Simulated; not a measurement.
Input:

Input for the program:
```yaml
crystal:
  periodic: [false, false, false]
  atoms:
    - {symbol: C, position_ang: [1.93167275, -0.23326604, 0.04954232]}
    - {symbol: C, position_ang: [0.62367020, -0.46997227, -0.30476767]}
    - {symbol: O, position_ang: [0.14385417, -1.35576820, -1.08410681]}
    - {symbol: C, position_ang: [-0.40748218, 0.47185208, 0.33305855]}
    - {symbol: O, position_ang: [-0.16589284, 1.38616152, 1.10608103]}
    - {symbol: C, position_ang: [-1.84424874, 0.18757956, -0.07585183]}
    - {symbol: H, position_ang: [2.72525610, -0.85110809, -0.35437367]}
    - {symbol: H, position_ang: [2.17803857, 0.56792434, 0.73121738]}
    - {symbol: H, position_ang: [-1.93564484, 0.24877393, -1.16158154]}
    - {symbol: H, position_ang: [-2.10172174, -0.84158171, 0.17996399]}
    - {symbol: H, position_ang: [-2.51129087, 0.89568497, 0.41709188]}
basis:
  gaussian:
    orbitals: 6-31G*
total_charge: -1
magnetization: {spin_polarized: false}
correlation: {method: ccsd_t, electrons: outside_noble_gas}
```

Problem. Predict the final energy.

Solution. -305.01071 Eh (CCSD(T)/6-31G*).

It need not be the lowest isomer of its formula. Whether it binds its extra electron was not tested at this geometry.
